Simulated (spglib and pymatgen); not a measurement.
```yaml
crystal:
  lattice:
    - [0.00000, 4.01999, 4.01999]
    - [4.01999, 0.00000, 4.01999]
    - [4.01999, 4.01999, 0.00000]
  atoms:
    - { symbol: Pr, position: [0.00000, 0.00000, 0.00000] }
    - { symbol: Nd, position: [0.25000, 0.25000, 0.25000] }
    - { symbol: Al, position: [0.62494, 0.12518, 0.62494] }
    - { symbol: Al, position: [0.62494, 0.62494, 0.12518] }
    - { symbol: Al, position: [0.62494, 0.62494, 0.62494] }
    - { symbol: Al, position: [0.12518, 0.62494, 0.62494] }
```

Task: Compute the reciprocal basis b1, b2, b3 (a_i·b_j = 2π δ_ij).

Result: rows in 1/Å:
```
-0.7815   0.7815   0.7815
 0.7815  -0.7815   0.7815
 0.7815   0.7815  -0.7815
```

Zone volume 1.909 Å⁻³.

Task: Reduce the Γ-centred 7×7×7 Monkhorst–Pack mesh by symmetry and time reversal: how many points are left?

Result: 20 of 343.

The structure is the DFT-relaxed one (GGA, GGA+U or r2SCAN) of Materials Project entry mp-1219707. By spglib and pymatgen, symprec 0.01 Å.
